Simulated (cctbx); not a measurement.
# Er2ZnCoS6 with cctbx, script by script

Library: cctbx 2025.11. The data are simulated by the first script.

## 1. Simulate the data

run.py:

```python
from cctbx import adptbx, crystal, miller, sgtbx, xray
from cctbx.array_family import flex
from iotbx.shelx import hklf
from scitbx import matrix
import scitbx.random

cs = crystal.symmetry(unit_cell=(6.473, 6.529, 9.15, 89.73, 88.72, 88.91), space_group_symbol='Hall: -P 1')  # P-1
atoms = [  # label, site, U (iso, or U11 U22 U33 U12 U13 U23 in A^2), occupancy
    ("Er1", (0.9974, 0.5047, 0.2531), (0.0128, 0.0102, 0.0148, -0.0051, -0.0001, -0.0012), 1),
    ("Er2", (0.496, 0.9976, 0.7428), (0.0117, 0.0121, 0.0095, 0.0002, -0.0038, -0.0015), 1),
    ("Zn1", (0.5, 0.5, 0), (0.0177, 0.0171, 0.0210, -0.0049, 0.0025, -0.0027), 1),
    ("Zn2", (0, 0, 0.5), (0.0155, 0.0152, 0.0145, -0.0005, -0.0006, 0.0006), 1),
    ("Co1", (0, 0, 0), (0.0239, 0.0100, 0.0250, -0.0006, -0.0006, 0.0025), 1),
    ("Co2", (0.5, 0.5, 0.5), (0.0276, 0.0196, 0.0135, 0.0013, -0.0022, 0.0093), 1),
    ("S1", (0.4876, 0.4409, 0.7398), (0.0152, 0.0191, 0.0159, -0.0002, -0.0000, 0.0013), 1),
    ("S2", (0.0069, 0.9278, 0.2468), (0.0266, 0.0316, 0.0208, -0.0146, 0.0085, -0.0104), 1),
    ("S3", (0.7771, 0.2633, 0.0311), (0.0099, 0.0277, 0.0118, 0.0027, -0.0026, -0.0010), 1),
    ("S4", (0.2944, 0.7777, 0.536), (0.0108, 0.0121, 0.0202, -0.0035, -0.0017, 0.0027), 1),
    ("S5", (0.7265, 0.8013, 0.9656), (0.0272, 0.0279, 0.0185, 0.0047, 0.0053, 0.0136), 1),
    ("S6", (0.2238, 0.2941, 0.4615), (0.0175, 0.0182, 0.0206, 0.0032, -0.0013, -0.0055), 1),
]
xs = xray.structure(crystal_symmetry=cs)
for label, site, u, occ in atoms:
    u = adptbx.u_cif_as_u_star(cs.unit_cell(), u) if isinstance(u, tuple) else u
    xs.add_scatterer(xray.scatterer(label, site=site, u=u, occupancy=occ))
xs.set_inelastic_form_factors(0.71073, "sasaki")
xs.show_summary()
p1 = xs.expand_to_p1()
ms = miller.build_set(p1, anomalous_flag=True, d_min=0.6)
flex.set_random_seed(583787)
scitbx.random.set_random_seed(583787)
ms = ms.select(flex.random_double(ms.size()) < 0.8)
i = ms.structure_factors_from_scatterers(p1, algorithm="direct").f_calc().as_intensity_array().data()
i = i / flex.sqrt(1 + 0.1 * i / flex.max(i))  # extinction
i = i * 40000 / flex.max(i)
sig = flex.sqrt(i + flex.pow2(0.04 * i) + 4 ** 2)
noise = scitbx.random.variate(scitbx.random.normal_distribution())(i.size())
data = ms.array(data=i + sig * noise, sigmas=sig).set_observation_type_xray_intensity()
with open("data.hkl", "w") as f:
    data.export_as_shelx_hklf(f)
print("reflections written:", data.size(), " <I/sigma> = %.1f" % flex.mean(data.data() / data.sigmas()))
for h, a, b in list(data.sort("data"))[:12]:
    print("%4d%4d%4d %9.1f %7.1f" % (h + (a, b)))
```

```console
$ python run.py
```

```text
Number of scatterers: 12
At special positions: 4
Unit cell: (6.473, 6.529, 9.15, 89.73, 88.72, 88.91)
Space group: P -1 (No. 2)
reflections written: 5964  <I/sigma> = 9.5
  -2  -2   0   40113.1  1612.5
   2   2   0   39952.5  1612.5
  -2   2   0   39088.9  1534.9
   2  -2   0   37035.7  1534.9
   0   0   4   35334.7  1536.8
   4   0   0   26370.6  1085.1
   2   2  -4   25356.3  1041.1
   2  -2  -4   25340.4  1048.9
  -2  -2   4   24805.4  1041.1
   1   1  -2   23425.5   908.0
  -1   3  -2   23052.7   884.1
   0   4   0   22668.5   876.2
```

It took 0.34 s on 1 thread of Intel(R) Xeon(R) Platinum 8259CL CPU @ 2.50GHz (Skylake/Cascade Lake), on a shared host, peak memory 0.07 GiB.

## 2. Symmetry

run.py:

```python
from cctbx import crystal, sgtbx, statistics
from cctbx.array_family import flex
from iotbx.shelx import hklf

p1 = crystal.symmetry(unit_cell=(6.473, 6.529, 9.15, 89.73, 88.72, 88.91), space_group_symbol="P 1")
raw = hklf.reader(file_name="data.hkl").as_miller_arrays(crystal_symmetry=p1, anomalous=True)[0]
print(raw.size(), "reflections to d = %.3f A" % raw.d_min())
isig = raw.data() / raw.sigmas()
print("centring   violations  <I/sigma> of those")
best = "P"
for c in "ABCIRF":
    a = raw.customized_copy(space_group_info=sgtbx.space_group_info("Hall: %s 1" % c)).sys_absent_flags().data()
    m = flex.mean(isig.select(a))
    print("%5s %10d of %5d %8.1f" % (c, (isig.select(a) > 4).count(True), a.count(True), m))
    if (isig.select(a) > 4).count(True) < 0.01 * a.count(True):
        best = c
raw = raw.select(~raw.customized_copy(space_group_info=sgtbx.space_group_info("Hall: %s 1" % best)).sys_absent_flags().data())
isig = raw.data() / raw.sigmas()
rows = []
for s in sgtbx.space_group_symbol_iterator():
    g = sgtbx.space_group(s)
    if g.conventional_centring_type_symbol() != best or not g.is_compatible_unit_cell(p1.unit_cell(), 1e-3, 0.02):
        continue
    rows.append((s, g))
print("Laue class    unique    Rint  (classes that these axes allow; Friedel mates merged)")
rint = {}
for s, g in rows:
    laue = g.build_derived_patterson_group()
    key = laue.type().hall_symbol()
    if key not in rint:
        m = raw.customized_copy(space_group_info=laue.info(), anomalous_flag=False).merge_equivalents()
        rint[key] = m.r_int()
        print("%-14s %6d %7.3f" % (laue.type().lookup_symbol(), m.array().size(), m.r_int()))
floor = min(rint.values())
good = [(s, g) for s, g in rows if rint[g.build_derived_patterson_group().type().hall_symbol()] < 2 * floor + 0.03]
top = max(g.build_derived_patterson_group().order_z() for s, g in good)
print("space group    extra absences  I>4sigma  <I/sigma>")
for s, g in good:
    laue = g.build_derived_patterson_group()
    if laue.order_z() != top:
        continue
    a = raw.customized_copy(space_group_info=g.info()).sys_absent_flags().data()
    a &= ~raw.customized_copy(space_group_info=laue.info()).sys_absent_flags().data()
    bad = (isig.select(a) > 4).count(True)
    if bad <= 0.03 * a.count(True):
        print("%-16s %8d %10d %9s  %s" % (s.universal_hermann_mauguin(), a.count(True), bad, "%.1f" % flex.mean(isig.select(a)) if a.count(True) else "-", "centric" if g.is_centric() else "acentric"))
laue = max(good, key=lambda t: t[1].build_derived_patterson_group().order_z())[1].build_derived_patterson_group()
f = raw.customized_copy(space_group_info=laue.info(), anomalous_flag=False).merge_equivalents().array().eliminate_sys_absent().f_sq_as_f()
f.set_observation_type_xray_amplitude()
bins = max(3, min(8, f.size() // 12))
f.setup_binner(n_bins=bins)
w = statistics.wilson_plot(f, {e: n / laue.order_z() for e, n in {'Er': 4.0, 'Zn': 2.0, 'Co': 2.0, 'S': 12.0}.items()}, e_statistics=True)
print("Wilson B = %.2f A^2   <|E^2-1|> = %.3f (0.968 centric, 0.736 acentric)   E^2>4: %.1f %%" % (w.wilson_b, w.mean_e_sq_minus_1, w.percent_e_sq_gt_2))
print("shell (A)         n   <I/sigma>")
m = raw.customized_copy(space_group_info=laue.info(), anomalous_flag=False).merge_equivalents().array().eliminate_sys_absent()
for b in m.setup_binner(n_bins=bins).range_used():
    sel = m.binner().selection(b)
    print("%5.2f - %4.2f %6d %8.1f" % (min(m.binner().bin_d_range(b)[0] if m.binner().bin_d_range(b)[0] > 0 else 99, 99), m.binner().bin_d_range(b)[1], sel.count(True), flex.mean((m.data() / m.sigmas()).select(sel))))
```

```console
$ python run.py
```

```text
5964 reflections to d = 0.600 A
centring   violations  <I/sigma> of those
    A       1876 of  2997      9.3
    B       1953 of  2967      9.6
    C       1253 of  3004      4.6
    I       1366 of  2980      4.9
    R       2495 of  3956      9.4
    F       2541 of  4484      7.9
Laue class    unique    Rint  (classes that these axes allow; Friedel mates merged)
P -1             3583   0.028
space group    extra absences  I>4sigma  <I/sigma>
P 1                     0          0         -  acentric
P -1                    0          0         -  centric
Wilson B = 0.91 A^2   <|E^2-1|> = 1.267 (0.968 centric, 0.736 acentric)   E^2>4: 10.0 %
shell (A)         n   <I/sigma>
 9.15 - 1.20    450     13.4
 1.20 - 0.95    446     11.8
 0.95 - 0.83    443     12.4
 0.83 - 0.76    444     11.1
 0.76 - 0.70    448     11.3
 0.70 - 0.66    443      9.6
 0.66 - 0.63    463     10.3
 0.63 - 0.60    446      9.5
```

Time: 0.31 s.

## 3. Patterson map

run.py:

```python
from cctbx import crystal, maptbx
from iotbx.shelx import hklf

cs = crystal.symmetry(unit_cell=(6.473, 6.529, 9.15, 89.73, 88.72, 88.91), space_group_symbol='Hall: -P 1')  # P-1
raw = hklf.reader(file_name="data.hkl").as_miller_arrays(crystal_symmetry=cs, anomalous=True)[0]
merged = raw.eliminate_sys_absent().merge_equivalents()
fo2 = merged.array().set_observation_type_xray_intensity()
f = fo2.average_bijvoet_mates().f_sq_as_f()
pm = f.patterson_map(symmetry_flags=maptbx.use_space_group_symmetry, sharpening=True, resolution_factor=0.25)
peaks = pm.peak_search(parameters=maptbx.peak_search_parameters(min_distance_sym_equiv=0.4, max_clusters=14)).all()
top = peaks.heights()[0]
print("Patterson group", f.patterson_symmetry().space_group_info())
print("      u       v       w   height  length (A)")
for x, h in zip(peaks.sites(), peaks.heights()):
    y = [t - round(t) for t in x]
    print("%7.3f %7.3f %7.3f %8.1f %8.2f" % (x + (1000 * h / top, cs.unit_cell().length(y))))
```

```console
$ python run.py
```

```text
Patterson group P -1
      u       v       w   height  length (A)
  0.000   0.000   0.000   1000.0     0.00
  0.500   0.500   0.000    878.6     4.64
  0.500   0.500   0.500    852.0     6.58
  0.000   0.000   0.500    785.7     4.58
  0.499   0.000   0.249    455.2     4.00
 -0.000   0.500   0.750    454.5     3.97
  0.225   0.799   0.715    131.9     3.23
  0.217   0.227   0.716    131.0     3.28
  0.493   0.934   0.991    127.8     3.21
  0.291   0.271   0.286    123.4     3.73
  0.277   0.703   0.787    119.4     3.24
 -0.009   0.434   0.491    119.3     5.32
  0.268   0.702   0.283    118.6     3.68
  0.284   0.274   0.782    117.9     3.24
```

Time: 0.33 s.

## 4. Charge flipping

run.py:

```python
import itertools
from cctbx import crystal, maptbx
from cctbx.array_family import flex
from iotbx.shelx import hklf
from smtbx.ab_initio import charge_flipping as cf

cs = crystal.symmetry(unit_cell=(6.473, 6.529, 9.15, 89.73, 88.72, 88.91), space_group_symbol='Hall: -P 1')  # P-1
raw = hklf.reader(file_name="data.hkl").as_miller_arrays(crystal_symmetry=cs, anomalous=True)[0]
merged = raw.eliminate_sys_absent().merge_equivalents()
fo2 = merged.array().set_observation_type_xray_intensity()
f = fo2.average_bijvoet_mates().f_sq_as_f().resolution_filter(d_min=0.8)
p1 = f.expand_to_p1()
p1.setup_binner_counting_sorted(reflections_per_bin=max(40, p1.size() // 12))
work = p1.array(data=p1.data() / p1.amplitude_quasi_normalisations().data())
flex.set_random_seed(8745)
it = cf.weak_reflection_improved_iterator(delta=None, weak_reflection_fraction=0.2)
it.start(work, phases=flex.random_double(p1.size()) * 6.2832, f_000=0)
it.delta = 1.1 * it.rho_map.sigma()
print("cycle      R  skewness")
for n, st in enumerate(itertools.islice(it, 200)):
    if n % 16 == 0:
        print("%5d %6.3f %8.2f" % (n, st.r1_factor(), st.rho_map.skewness()))
rho = p1.phase_transfer(it.f_calc).fft_map().apply_volume_scaling()
polish = cf.low_density_elimination_iterator(constant_rho_c=rho.sigma())
polish.start(f_obs=p1, phases=it.f_calc, f_000=0)
for _ in range(8):
    next(polish)
print("origin shift          correlation  skewness")
maps = []
for fc, shift, cc in itertools.islice(cf.f_calc_symmetrisations(f, polish.f_calc, 0), 4):
    m = f.phase_transfer(fc).fft_map(symmetry_flags=maptbx.use_space_group_symmetry, resolution_factor=0.25).apply_sigma_scaling()
    maps.append((m.skewness(), cc, m))
    print("%6.3f %6.3f %6.3f %10.3f %9.2f" % (tuple(shift) + (cc, m.skewness())))
skew, cc, m = max((t for t in maps if t[1] > maps[0][1] - 0.04), key=lambda t: t[0])
print("taken: symmetry correlation %.3f, skewness %.2f" % (cc, skew))
peaks = m.peak_search(parameters=maptbx.peak_search_parameters(min_distance_sym_equiv=0.9, max_clusters=17)).all()
sps = cs.special_position_settings(min_distance_sym_equiv=0.5)
print("peak      x       y       z  mult  height/sigma")
for k, (x, h) in enumerate(zip(peaks.sites(), peaks.heights())):
    ss = sps.site_symmetry(x)
    print("Q%-3d %7.4f %7.4f %7.4f %4d %8.1f" % ((k + 1,) + tuple(t % 1 for t in ss.exact_site()) + (ss.multiplicity(), h)))
```

```console
$ python run.py
```

```text
cycle      R  skewness
    0  0.603     0.38
   16  0.581     2.82
   32  0.591     2.89
   48  0.609     3.02
   64  0.589     3.46
   80  0.556     2.87
   96  0.593     2.95
  112  0.605     2.88
  128  0.593     3.04
  144  0.561     3.08
  160  0.567     3.06
  176  0.568     2.89
  192  0.567     2.70
origin shift          correlation  skewness
 0.207  0.294  0.384      0.894      1.62
 0.207  0.293  0.134      0.894      1.66
 0.457  0.043  0.134      0.894      1.64
 0.457  0.043  0.384      0.894      1.63
taken: symmetry correlation 0.894, skewness 1.66
peak      x       y       z  mult  height/sigma
Q1    0.0372  0.0857  0.6322    2      8.2
Q2    0.4543  0.4019  0.3689    2      7.2
Q3    0.4795  0.4416  0.8852    2      6.3
Q4    0.0231  0.5943  0.3784    2      6.2
Q5    0.4725  0.8897  0.6113    2      6.0
Q6    0.0157  0.0567  0.1071    2      5.7
Q7    0.0288  0.6159  0.8925    2      5.6
Q8    0.4722  0.9017  0.1254    2      5.6
Q9    0.1948  0.1169  0.4601    2      4.6
Q10   0.3059  0.3805  0.0347    2      4.5
Q11   0.0457  0.7466  0.2293    2      4.3
Q12   0.0186  0.4263  0.4037    2      4.2
Q13   0.4664  0.7500  0.2714    2      4.2
Q14   0.4866  0.0698  0.0947    2      4.1
Q15   0.3176  0.3676  0.5548    2      4.0
Q16   0.4437  0.7687  0.7659    2      3.9
Q17   0.0531  0.7358  0.7339    2      3.8
```

Time: 0.51 s.

## 5. Refinement (model from the peaks)

run.py:

```python
import math
from cctbx import adptbx, crystal, maptbx, sgtbx, xray
from cctbx.array_family import flex
from cctbx.xray import observations
from iotbx.shelx import hklf
from scitbx.lstbx import normal_eqns_solving
from smtbx import absolute_structure, utils
from smtbx.refinement import constraints, least_squares

cs = crystal.symmetry(unit_cell=(6.473, 6.529, 9.15, 89.73, 88.72, 88.91), space_group_symbol='Hall: -P 1')  # P-1
atoms = [  # label, site, U (iso, or U11 U22 U33 U12 U13 U23 in A^2), occupancy
    ("Er1", (0.0372, 0.0857, 0.6322), 0.0200, 1),
    ("Er2", (0.4543, 0.4019, 0.3689), 0.0200, 1),
    ("Co1", (0.4795, 0.4416, 0.8852), 0.0200, 1),
    ("Zn1", (0.0231, 0.5943, 0.3784), 0.0200, 1),
    ("S1", (0.0157, 0.0567, 0.1071), 0.0200, 1),
    ("S2", (0.0288, 0.6159, 0.8925), 0.0200, 1),
    ("S3", (0.4722, 0.9017, 0.1254), 0.0200, 1),
    ("S4", (0.1948, 0.1169, 0.4601), 0.0200, 1),
    ("S5", (0.3059, 0.3805, 0.0347), 0.0200, 1),
    ("S6", (0.0457, 0.7466, 0.2293), 0.0200, 1),
]
xs = xray.structure(crystal_symmetry=cs)
for label, site, u, occ in atoms:
    u = adptbx.u_cif_as_u_star(cs.unit_cell(), u) if isinstance(u, tuple) else u
    xs.add_scatterer(xray.scatterer(label, site=site, u=u, occupancy=occ))
xs.set_inelastic_form_factors(0.71073, "sasaki")
raw = hklf.reader(file_name="data.hkl").as_miller_arrays(crystal_symmetry=cs, anomalous=True)[0]
merged = raw.eliminate_sys_absent().merge_equivalents()
fo2 = merged.array().set_observation_type_xray_intensity()
print("Rint %.3f, %d unique reflections to %.2f A" % (merged.r_int(), fo2.size(), fo2.d_min()))
for sc in xs.scatterers():
    sc.flags.set_grad_site(True)
    sc.flags.set_grad_u_aniso(sc.flags.use_u_aniso())
    sc.flags.set_grad_u_iso(sc.flags.use_u_iso())
obs = fo2.as_xray_observations()
extra = {}
rep = constraints.reparametrisation(xs, [], utils.connectivity_table(xs), **extra)
ls = least_squares.crystallographic_ls(obs, rep, weighting_scheme=least_squares.mainstream_shelx_weighting(a=0, b=0))
print("cycle     R1     wR2    GooF  max shift (A)")
for cycle in range(6):
    ls.build_up()
    r1, wr2, goof = ls.r1_factor(cutoff_factor=2)[0], ls.wR2(), ls.goof()
    old = xs.sites_cart()
    normal_eqns_solving.levenberg_marquardt_iterations(ls, n_max_iterations=3, tau=0.0001, step_threshold=1e-7)
    big = flex.max((xs.sites_cart() - old).norms())
    print("%4d %7.4f %7.4f %7.3f %9.5f" % (cycle + 1, r1, wr2, goof, big))
    ls.build_up(objective_only=True)
    if abs(ls.wR2() - wr2) < 5e-5 and big < 5e-4:
        break
ls.build_up()
print("final R1 %.4f wR2 %.4f GooF %.3f  parameters %d  data/parameter %.1f" % (ls.r1_factor(cutoff_factor=2)[0], ls.wR2(), ls.goof(), ls.n_parameters, fo2.size() / ls.n_parameters))
cov = ls.covariance_matrix_and_annotations()
su = dict(zip(cov.annotations, (math.sqrt(max(v, 0)) for v in cov.matrix.matrix_packed_u_diagonal())))
a2 = cs.unit_cell().reciprocal_parameters()[0] ** -2
print("atom        x        y        z      Ueq    occ   su(xyz)  su(Uiso or U11)")
for sc in xs.scatterers():
    s = max(su.get(sc.label + k, 0) for k in (".x", ".y", ".z"))
    npd = "" if sc.is_positive_definite_u(cs.unit_cell()) else "  NPD"
    print("%-5s %8.5f %8.5f %8.5f %8.4f %6.3f %8.5f %7.4f%s" % ((sc.label,) + sc.site + (sc.u_iso_or_equiv(cs.unit_cell()), sc.occupancy, s, su.get(sc.label + ".uiso", su.get(sc.label + ".u11", 0) * a2), npd)))
fo = fo2.f_sq_as_f()
fc = fo.structure_factors_from_scatterers(xs, algorithm="direct").f_calc()
diff = fo.f_obs_minus_f_calc(1 / math.sqrt(ls.scale_factor()), fc).average_bijvoet_mates()
m = diff.fft_map(symmetry_flags=maptbx.use_space_group_symmetry, resolution_factor=0.25).apply_volume_scaling()
print("difference map: max %.2f min %.2f rms %.2f" % (m.statistics().max(), m.statistics().min(), m.statistics().sigma()))
peaks = m.peak_search(parameters=maptbx.peak_search_parameters(min_distance_sym_equiv=0.6, max_clusters=7)).all()
near = xs.closest_distances(peaks.sites(), distance_cutoff=4)
sps = cs.special_position_settings(min_distance_sym_equiv=0.5)
for k, (x, h) in enumerate(zip(peaks.sites(), peaks.heights())):
    ss = sps.site_symmetry(x)
    print("Q%-3d %7.4f %7.4f %7.4f %4d %7.2f  %.2f A from %s" % ((k + 1,) + tuple(t % 1 for t in ss.exact_site()) + (ss.multiplicity(), h, near.smallest_distances[k], xs.scatterers()[near.i_seqs[k]].label)))
```

```console
$ python run.py
```

```text
Rint 0.028, 3583 unique reflections to 0.60 A
cycle     R1     wR2    GooF  max shift (A)
   1  0.8880  0.9883  14.913   0.32373
   2  0.8188  0.9682  14.609   0.47728
   3  0.7987  0.9607  14.496   0.45295
   4  0.8671  0.9834  14.839   0.66528
   5  0.8697  0.9837  14.843   0.43948
   6  0.8674  0.9826  14.826   0.99290
final R1 0.8921 wR2 0.9883 GooF 14.913  parameters 40  data/parameter 89.6
atom        x        y        z      Ueq    occ   su(xyz)  su(Uiso or U11)
Er1    0.03823  0.06496  0.58303   0.0126  1.000  0.00987  0.0088
Er2    0.45481  0.43932  0.41611   0.0158  1.000  0.01003  0.0098
Co1    0.47556  0.42988  0.93973   0.0521  1.000  0.05097  0.0793
Zn1   -0.02565  0.57372  0.37191   0.0068  1.000  0.02371  0.0259
S1     0.09029  0.11216 -0.01222   0.0103  1.000  0.03742  0.0441
S2     0.00065  0.64398  0.91969   0.0140  1.000  0.04158  0.0455
S3     0.52480  0.92761  0.12482   0.0282  1.000  0.07365  0.0913
S4     0.14739  0.14611  0.48683   0.0062  1.000  0.04557  0.0505
S5     0.34284  0.35490  0.00837   0.0094  1.000  0.04592  0.0544
S6     0.06407  0.67649  0.21279   0.0163  1.000  0.04087  0.0468
difference map: max 2441.34 min -671.67 rms 104.09
Q1    0.0391  0.0643  0.5818    2 2492.87  0.01 A from Er1
Q2    0.4572  0.4369  0.4166    2 2357.43  0.02 A from Er2
Q3    0.4607  0.4366  0.9192    2 1890.47  0.22 A from Co1
Q4    0.0410  0.0627  0.0820    2 1823.99  0.97 A from S1
Q5    0.4663  0.9346  0.1685    2  768.66  0.55 A from S3
Q6    0.0361  0.5657  0.8308    2  759.91  0.98 A from S2
Q7    0.4614  0.9356  0.6671    2  721.09  2.11 A from S3
```

Time: 0.57 s.

Figures of merit this high mean that the model is still wrong or incomplete.

[Logs are printed without paths, hosts, clocks, repeated set-up lines and the standing remarks that a program may print on its own settings, such as how far it seeks lower states.]
